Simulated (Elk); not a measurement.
**Optical conductivity and Kerr rotation of Mn3SnP**

Aim: the polar Kerr rotation of Mn3SnP from the optical conductivity tensor.

Program: Elk 11.2.3 (patched build). Level of theory: PBE; all-electron APW+lo, Dirac cores, scalar-relativistic bands with second-variational spin-orbit coupling. Results are calculated unless marked as measured.

**1. Starting point**

It takes space group Pm-3m (No. 221, cubic). Conventional cell: a = 4.132 Å, b = 4.132 Å, c = 4.132 Å, α = 90.00°, β = 90.00°, γ = 90.00°. Mn has 2 P at 2.07 Å and 8 Mn at 2.92 Å and 4 Sn at 2.92 Å nearest. Nearest to Sn lie 12 Mn at 2.92 Å. Nearest to P lie 6 Mn at 2.07 Å. invented: Mn3SnN (Pm-3m) with P for N. Farther neighbours are not listed.

The cell is a made-up one and need not be a known phase.

**2. Ground state with spin–orbit coupling**

In a ferromagnet the Kerr effect comes from exchange splitting and spin–orbit coupling together. The parallel order is imposed here; no other order was tried.

In this input [111] lies along z, the axis of the moments and of the light.

Moments are seeded by fields in the spheres (the last three columns under atoms), set against the wanted direction and reduced each loop.

File elk.in:

```
tasks
  0
  15
  33
  73

xctype
  20

rgkmax
  7.0

nempty
  14

swidth
  0.005

reducebf
  0.5

epsengy
  1e-05

maxscl
  100

lmaxi
  3

spinpol
  .true.

spinorb
  .true.

cmagz
  .true.

sppath
  './'

avec
  6.15807729942 -1.65005183931 4.50802546011
  -1.65005183931 6.15807729942 4.50802546011
  -4.50802546011 -4.50802546011 4.50802546011

atoms
  3
  'Mn.in'
  3
  0.0000000000 0.5000000000 0.5000000000   0.000000 0.000000 -0.262500
  0.5000000000 0.0000000000 0.5000000000   0.000000 0.000000 -0.262500
  0.5000000000 0.5000000000 0.0000000000   0.000000 0.000000 -0.262500
  'Sn.in'
  1
  0.0000000000 0.0000000000 0.0000000000   0.000000 0.000000 0.000000
  'P.in'
  1
  0.5000000000 0.5000000000 0.5000000000   0.000000 0.000000 0.000000

ngridk
  6 6 6

plot3d
  0 0 0
  1 0 0
  0 1 0
  0 0 1
  21 21 21
```

On the command line:

```
OMP_NUM_THREADS=4 elk
```

Numbers of over 12 decimals in the logs are rounded to 6 here.

The log of the run:

```text
Warning(linengy): could not find 1 linearisation energies in s.c. loop 4
Warning(linengy): could not find 1 linearisation energies in s.c. loop 5
Warning(linengy): could not find 1 linearisation energies in s.c. loop 6
Warning(linengy): could not find 1 linearisation energies in s.c. loop 7
Warning(linengy): could not find 1 linearisation energies in s.c. loop 8
Warning(linengy): could not find 1 linearisation energies in s.c. loop 9
Warning(linengy): could not find 1 linearisation energies in s.c. loop 10
Warning(linengy): could not find 1 linearisation energies in s.c. loop 11
Warning(linengy): could not find 1 linearisation energies in s.c. loop 12
Warning(linengy): could not find 1 linearisation energies in s.c. loop 13
Warning(linengy): could not find 1 linearisation energies in s.c. loop 14
Warning(linengy): could not find 1 linearisation energies in s.c. loop 15
Warning(linengy): could not find 1 linearisation energies in s.c. loop 16
Warning(linengy): could not find 1 linearisation energies in s.c. loop 17
Warning(linengy): could not find 1 linearisation energies in s.c. loop 18
Warning(linengy): could not find 1 linearisation energies in s.c. loop 19
Warning(linengy): could not find 1 linearisation energies in s.c. loop 20
Warning(linengy): could not find 1 linearisation energies in s.c. loop 21
Warning(linengy): could not find 1 linearisation energies in s.c. loop 22
Warning(gndstate): core states of species 3 leak from the muffin-tin :   0.2654503400E-02
Warning(linengy): could not find 1 linearisation energies in s.c. loop 1
Warning(chksvso): spin-orbit splittings by the second variation are low [figures from our tests cut]: local-orbitals by j (lorbdm 7 and 8, zora) mend levels alone

--- INFO.OUT ---
┌─────────────────────────┐
│ Elk code version 11.2.3 │
└─────────────────────────┘

All units are atomic (Hartree, Bohr, etc.)

┌─────────────────────────────────────────────────┐
│ Ground-state run starting from atomic densities │
└─────────────────────────────────────────────────┘

Lattice vectors :
   6.158077299      -1.650051839       4.508025460
  -1.650051839       6.158077299       4.508025460
  -4.508025460      -4.508025460       4.508025460

Species : 1 (Mn)
 parameters loaded from : Mn.in
 name : manganese
 nuclear charge    :   -25.00000000
 electronic charge :    25.00000000
 atomic mass :    100145.9370
 muffin-tin radius :    2.010816297
 number of radial points in muffin-tin :    993
 inner part over the whole radius :   0.9855064968E-02
 number on inner part of muffin-tin    :    696
 approximate nuclear radius :   0.7074591925E-04
 number of mesh points to nuclear radius :    334
 atomic positions (lattice), magnetic fields (Cartesian) :
  1 :   0.00000000  0.50000000  0.50000000    0.00000000  0.00000000 -0.26250000
  2 :   0.50000000  0.00000000  0.50000000    0.00000000  0.00000000 -0.26250000
  3 :   0.50000000  0.50000000  0.00000000    0.00000000  0.00000000 -0.26250000

Species : 2 (Sn)
 parameters loaded from : Sn.in
 name : tin
 nuclear charge    :   -50.00000000
 electronic charge :    50.00000000
 atomic mass :    216395.0922
 muffin-tin radius :    2.600000000
 number of radial points in muffin-tin :   1193
 inner part over the whole radius :   0.9914297220E-02
 number on inner part of muffin-tin    :    850
 approximate nuclear radius :   0.8828114845E-04
 number of mesh points to nuclear radius :    428
 atomic positions (lattice), magnetic fields (Cartesian) :
  1 :   0.00000000  0.00000000  0.00000000    0.00000000  0.00000000  0.00000000

Species : 3 (P)
 parameters loaded from : P.in
 name : phosphorus
 nuclear charge    :   -15.00000000
 electronic charge :    15.00000000
 atomic mass :    56461.71230
 muffin-tin radius :    1.843248272
 number of radial points in muffin-tin :    793
 inner part over the whole radius :   0.9949858063E-02
 number on inner part of muffin-tin    :    551
 approximate nuclear radius :   0.6081821256E-04
 number of mesh points to nuclear radius :    251
 atomic positions (lattice), magnetic fields (Cartesian) :
  1 :   0.50000000  0.50000000  0.50000000    0.00000000  0.00000000  0.00000000

Total number of atoms per unit cell :    5
Total muffin-tin volume :    202.0255639
 ratio of muffin-tin to unit cell volume :   0.4243902180

Spin treatment :
 spin-polarised
 spin-orbit coupling
 global magnetic field (Cartesian) :    0.000000000       0.000000000       0.000000000
 collinear magnetisation in z-direction

Number of Bravais lattice symmetries :   48
Number of crystal symmetries         :    6
Crystal has inversion symmetry
Real symmetric eigensolver will be used

k-point grid :      6     6     6
k-point offset :    0.000000000       0.000000000       0.000000000
k-point set is reduced with full crystal symmetry group
Total number of k-points :       40

Muffin-tin radius times maximum |G+k| :    7.000000000
 using average radius
Maximum |G+k| for APW functions       :    3.341066418
Maximum (1/2)|G+k|²                   :    5.581362405
Maximum |G| for potential and density :    12.00000000
Constant for pseudocharge density :    8
 order of it for each species :   15  15  15
 order of it for pair densities of each species (exact exchange by exxq0 0: 15) :    9  15   6
Radial integration step length :    1

G-vector grid sizes :     30    30    30
Number of G-vectors :    13949

Maximum angular momentum used for
 APW functions            :    8
 outer part of muffin-tin :    6
 inner part of muffin-tin :    3

Number of empty states         :     70
Total number of valence states :    212
Total number of core states    :     70

Third-order local-orbitals added for an l without core states : T
Total number of local-orbitals :     91

Exchange-correlation functional :     20     0     0
 Perdew-Burke-Ernzerhof, Phys. Rev. Lett. 77, 3865 (1996)
 gradient requirement :    1
 generalised gradient approximation (GGA)

Smearing type :    3
 Fermi-Dirac
Smearing width :   0.5000000000E-02
Effective electronic temperature (K) :    1578.875124

Mixing type :    3
 Broyden mixing, J. Phys. A: Math. Gen. 17, L317 (1984)

Kohn-Sham potential initialised from atomic data

┌──────────────────────────────┐
│ Self-consistent loop started │
└──────────────────────────────┘

┌─────────────────┐
│ Loop number : 1 │
└─────────────────┘

Energies :
 Fermi                       :     0.250678
 sum of occupied eigenvalues :     -5936.1673512414
 electron kinetic            :      10367.096953070
 core electron kinetic       :      9765.0159671786
 Coulomb                     :     -20019.462154358
 Coulomb potential           :     -15843.635528093
 nuclear-nuclear             :     -1346.2691822872
 electron-nuclear            :     -21539.921822566
 Hartree                     :      2866.7288504955
 Madelung                    :     -12097.644390312
 xc potential                :     -459.31974047423
 xc effective B-field        :    -0.279496
 external B-field            :      0.000000
 exchange                    :     -339.33991874807
 correlation                 :     -6.787687
 electron entropic           :    -0.12537877602859E-01
 total energy                :     -9998.5053452383
 (external B-field energy excluded from total)

Density of states at Fermi energy :    157.3363040
 (states/Hartree/unit cell)

Estimated indirect band gap :   0.2208088407E-03
 from k-point 10 to k-point 25
Estimated direct band gap   :   0.1138894315E-02
 at k-point 11

Charges :
 core                        :    70.00000000
 valence                     :    70.00000000
 interstitial                :    9.578903679
 muffin-tins (core leakage)
  species : 1 (Mn)
   atom 1                    :    23.25923322     ( -0.2139766622E-06)
   atom 2                    :    23.25923322     ( -0.2139766622E-06)
   atom 3                    :    23.25923322     ( -0.2139766622E-06)
  species : 2 (Sn)
   atom 1                    :    47.56980812     (  0.7016856374E-04)
  species : 3 (P)
   atom 1                    :    13.07358853     (  0.2715711060E-02)
 total in muffin-tins        :    130.4210963
 total calculated charge     :    139.9970154
 total charge                :    140.0000000
 error                       :   0.2984575822E-02

Moments :
 interstitial                :   0.1767497941
 muffin-tins
  species : 1 (Mn)
   atom 1                    :    2.062544368
   atom 2                    :    2.062544368
   atom 3                    :    2.062544368
  species : 2 (Sn)
   atom 1                    :  -0.1144279202
  species : 3 (P)
   atom 1                    :  -0.8540533523E-01
 total in muffin-tins        :    5.987799850
 total moment                :    6.164549644

[... earlier loops left out ...]

┌──────────────────┐
│ Loop number : 22 │
└──────────────────┘

Energies :
 Fermi                       :     0.379426
 sum of occupied eigenvalues :     -5924.3035069188
 electron kinetic            :      10368.128947089
 core electron kinetic       :      9764.7581860914
 Coulomb                     :     -20019.420179261
 Coulomb potential           :     -15842.624417086
 nuclear-nuclear             :     -1346.2691822872
 electron-nuclear            :     -21540.605785676
 Hartree                     :      2867.4547887025
 Madelung                    :     -12098.107970718
 xc potential                :     -449.69425972363
 xc effective B-field        :    -0.113777
 external B-field            :      0.000000
 exchange                    :     -338.97638857647
 correlation                 :     -6.799857
 electron entropic           :    -0.95709160380053E-02
 total energy                :     -9997.0770489616
 (external B-field energy excluded from total)

Density of states at Fermi energy :    109.0200050
 (states/Hartree/unit cell)

Estimated indirect band gap :   0.8094969971E-03
 from k-point 40 to k-point 2
Estimated direct band gap   :   0.4878521897E-02
 at k-point 39

Charges :
 core                        :    70.00000000
 valence                     :    70.00000000
 interstitial                :    9.835953344
 muffin-tins (core leakage)
  species : 1 (Mn)
   atom 1                    :    23.12001803     ( -0.2139865245E-06)
   atom 2                    :    23.12001803     ( -0.2139865245E-06)
   atom 3                    :    23.12001803     ( -0.2139865245E-06)
  species : 2 (Sn)
   atom 1                    :    48.13321602     (  0.6569050731E-04)
  species : 3 (P)
   atom 1                    :    12.67077656     (  0.2654503400E-02)
 total in muffin-tins        :    130.1640467
 total calculated charge     :    139.9970921
 total charge                :    140.0000000
 error                       :   0.2907931727E-02

Moments :
 interstitial                :   0.1066802675
 muffin-tins
  species : 1 (Mn)
   atom 1                    :    1.239697465
   atom 2                    :    1.239697465
   atom 3                    :    1.239697465
  species : 2 (Sn)
   atom 1                    :  -0.1132993176
  species : 3 (P)
   atom 1                    :  -0.7408026284E-01
 total in muffin-tins        :    3.531712815
 total moment                :    3.638393082

┌──────────────────────────────┐
│ Self-consistent loop stopped │
└──────────────────────────────┘

Warning : core states of species 3 leak from the muffin-tin :   0.2654503400E-02

Wrote STATE.OUT
```

Run time: 9.7 min. Hardware: 4 threads of Arm Neoverse V1, shared host; peak memory 0.59 GiB.

Spin moment in the muffin-tin sphere by atom:

| atom | spin moment in the muffin-tin sphere (μB) |
| --- | --- |
| Mn1 | 1.24 |
| Mn2 | 1.24 |
| Mn3 | 1.24 |
| Sn4 | -0.11 |
| P5 | -0.07 |

Numbers from this step:

| Quantity | Value |
| --- | --- |
| density of states at the Fermi level | 4.006 states/eV/cell |
| moment between the spheres | 0.1067 μB |
| magnetization | 3.638 μB |
| final state | ferromagnetic |

After 22 cycles the largest moment stands at 1.24 μB.

Orbital moment <L> in the sphere by atom:

| atom | x (μB) | y (μB) | z (μB) | size |
| --- | --- | --- | --- | --- |
| Mn1 | 0.0047 | -0.0013 | 0.0122 | 0.0131 |
| Mn2 | -0.0013 | 0.0047 | 0.0122 | 0.0131 |
| Mn3 | -0.0035 | -0.0035 | 0.0122 | 0.0132 |
| Sn4 | 0.0000 | 0.0000 | 0.0021 | 0.0021 |
| P5 | 0.0000 | 0.0000 | -0.0002 | 0.0002 |

**3. States and momentum matrix elements on a finer mesh**

Optical spectra need more k points than the density, so the states are solved once on a finer mesh in the saved potential.

File elk.in:

```
tasks
  1
  120

xctype
  20

rgkmax
  7.0

nempty
  14

swidth
  0.005

reducebf
  0.5

epsengy
  1e-05

maxscl
  1

lmaxi
  3

spinpol
  .true.

spinorb
  .true.

cmagz
  .true.

sppath
  './'

avec
  6.15807729942 -1.65005183931 4.50802546011
  -1.65005183931 6.15807729942 4.50802546011
  -4.50802546011 -4.50802546011 4.50802546011

atoms
  3
  'Mn.in'
  3
  0.0000000000 0.5000000000 0.5000000000   0.000000 0.000000 -0.000262
  0.5000000000 0.0000000000 0.5000000000   0.000000 0.000000 -0.000262
  0.5000000000 0.5000000000 0.0000000000   0.000000 0.000000 -0.000262
  'Sn.in'
  1
  0.0000000000 0.0000000000 0.0000000000   0.000000 0.000000 0.000000
  'P.in'
  1
  0.5000000000 0.5000000000 0.5000000000   0.000000 0.000000 0.000000

ngridk
  10 10 10
```

On the command line:

```
OMP_NUM_THREADS=4 elk
```

The log of the run:

```text
Warning(gndstate): core states of species 3 leak from the muffin-tin :   0.2654503428E-02
Warning(chksvso): spin-orbit splittings by the second variation are low [figures from our tests cut]: local-orbitals by j (lorbdm 7 and 8, zora) mend levels alone
Warning(linengy): could not find 1 linearisation energies in s.c. loop 1

--- INFO.OUT ---
┌─────────────────────────┐
│ Elk code version 11.2.3 │
└─────────────────────────┘

All units are atomic (Hartree, Bohr, etc.)

┌──────────────────────────────────────────┐
│ Ground-state run resuming from STATE.OUT │
└──────────────────────────────────────────┘

Lattice vectors :
   6.158077299      -1.650051839       4.508025460
  -1.650051839       6.158077299       4.508025460
  -4.508025460      -4.508025460       4.508025460

Species : 1 (Mn)
 muffin-tin radius :    2.010816297
 atomic positions (lattice), magnetic fields (Cartesian) :
  1 :   0.00000000  0.50000000  0.50000000    0.00000000  0.00000000  0.00000000
  2 :   0.50000000  0.00000000  0.50000000    0.00000000  0.00000000  0.00000000
  3 :   0.50000000  0.50000000  0.00000000    0.00000000  0.00000000  0.00000000

Species : 2 (Sn)
 muffin-tin radius :    2.600000000
 atomic positions (lattice), magnetic fields (Cartesian) :
  1 :   0.00000000  0.00000000  0.00000000    0.00000000  0.00000000  0.00000000

Species : 3 (P)
 muffin-tin radius :    1.843248272
 atomic positions (lattice), magnetic fields (Cartesian) :
  1 :   0.50000000  0.50000000  0.50000000    0.00000000  0.00000000  0.00000000

Total number of atoms per unit cell :    5
Total muffin-tin volume :    202.0255639
 ratio of muffin-tin to unit cell volume :   0.4243902180

Spin treatment :
 spin-polarised
 spin-orbit coupling
[...]
Hartree                     :      2867.4526073842
 Madelung                    :     -12098.115070882
 xc potential                :     -449.70934286445
 xc effective B-field        :    -0.113493
 external B-field            :      0.000000
 exchange                    :     -338.97604194881
 correlation                 :     -6.799864
 electron entropic           :    -0.95921376097230E-02
 total energy                :     -9997.0794592068
 (external B-field energy excluded from total)

Density of states at Fermi energy :    109.6167153
 (states/Hartree/unit cell)

Estimated indirect band gap :   0.2272098979E-03
 from k-point 172 to k-point 14
Estimated direct band gap   :   0.1578427332E-02
 at k-point 168

Charges :
 core                        :    70.00000000
 valence                     :    70.00000000
 interstitial                :    9.835199097
 muffin-tins (core leakage)
  species : 1 (Mn)
   atom 1                    :    23.12018516     ( -0.2139864002E-06)
   atom 2                    :    23.12018516     ( -0.2139864002E-06)
   atom 3                    :    23.12018516     ( -0.2139864002E-06)
  species : 2 (Sn)
   atom 1                    :    48.13327284     (  0.6569050608E-04)
  species : 3 (P)
   atom 1                    :    12.67097259     (  0.2654503428E-02)
 total in muffin-tins        :    130.1648009
 total calculated charge     :    139.9970928
 total charge                :    140.0000000
 error                       :   0.2907218106E-02

Moments :
 interstitial                :   0.1056875120
 muffin-tins
  species : 1 (Mn)
   atom 1                    :    1.237800104
   atom 2                    :    1.237800104
   atom 3                    :    1.237800104
  species : 2 (Sn)
   atom 1                    :  -0.1134488041
  species : 3 (P)
   atom 1                    :  -0.7426609629E-01
 total in muffin-tins        :    3.525685413
 total moment                :    3.631372925

┌──────────────────────────────┐
│ Self-consistent loop stopped │
└──────────────────────────────┘

Warning : core states of species 3 leak from the muffin-tin :   0.2654503428E-02
```

It took 4.1 min on 4 threads; peak memory 1.1 GiB.

Read from the output:

- magnetization: 3.631 μB
- largest moment: 1.238 μB

(Continued in part 2 of 2.)

[Logs and program files are shortened in this print: banners, set-up blocks, solver, clock and traceback lines can be left out without a mark of their own.]

[Logs are printed without paths, hosts, clocks, repeated set-up lines and the standing remarks that a program may print on its own settings, such as how far it seeks lower states.]

[Hosts, paths, dates, database ids (printed as entryN), source tags and the programs' standing remarks are cut or masked in the printed files.]

[Where a cell is said to come from a database of computed structures, the database is the Materials Project.]
